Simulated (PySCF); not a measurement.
SiH2I2, SMILES I[SiH2]I. The structure is a stationary point at B3LYP-D3(BJ)/def2-SVP. The isomer is the one that the SMILES or the coordinates give; other isomers of the formula were not compared. The def2 effective core potentials stand for the cores of I; spin–orbit coupling is left out.

These are B3LYP-D3(BJ)/def2-SVP (PySCF 2.14.0) values and carry that method's errors.

Harmonic wavenumbers (cm⁻¹): 84, 321, 389, 496, 659, 802, 926, 2247, 2266. Rotational constants (GHz): 8.477, 0.4776, 0.4546; symmetry number 2.

Work out the zero-point energy and the ideal-gas rigid-rotor harmonic-oscillator thermochemistry at 298.15 K and 1 atm.

ZPE = ½ Σ hcν = ½ × 8189 cm⁻¹ = 48.98 kJ/mol. H − E(el) = 64.06 kJ/mol. Entropy in J/(mol K): translation 179.19, rotation 117.86, vibration 31.21, total 328.26. G − E(el) = -33.81 kJ/mol. Cp = 68.31 J/(mol K). Modes under 150 cm⁻¹ make the vibrational entropy uncertain.
